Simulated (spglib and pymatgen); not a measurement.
# HfSnIr structure problem

Input:

```
CELL_PARAMETERS angstrom
      7.29705     0.00000     0.00000
     -3.64853     6.31943     0.00000
      0.00000     0.00000     3.69681
ATOMIC_POSITIONS crystal
  Hf 0.39438 0.39438 0.50000
  Hf 0.00000 0.60562 0.50000
  Hf 0.60562 0.00000 0.50000
  Sn 0.73241 0.73241 0.00000
  Sn 0.00000 0.26759 0.00000
  Sn 0.26759 0.00000 0.00000
  Ir 0.66667 0.33333 0.00000
  Ir 0.33333 0.66667 0.00000
  Ir 0.00000 0.00000 0.50000
```

**Question.** What is the symmetry of this crystal? Give space group, standard cell and sites.

**Answer.** Hexagonal, point group -6m2, Pearson symbol hP9; the primitive cell holds 9 atoms. Sites, in one of the equivalent choices of origin:

Space group P-62m (No. 189); a = b = 7.297 Å, c = 3.697 Å, α = β = 90.00°, γ = 120.00°

```csv
atom,site,symmetry,x,y,z
Hf,3g,m2m,0.3944,0.3944,0.5000
Sn,3f,m2m,0.0000,0.2676,0.0000
Ir,2c,-6..,0.3333,0.6667,0.0000
Ir,1b,-62m,0.0000,0.0000,0.5000
```

The structure is the DFT-relaxed one (GGA, GGA+U or r2SCAN) of Materials Project entry mp-1079038. Analysis: spglib and pymatgen, 0.01 Å.
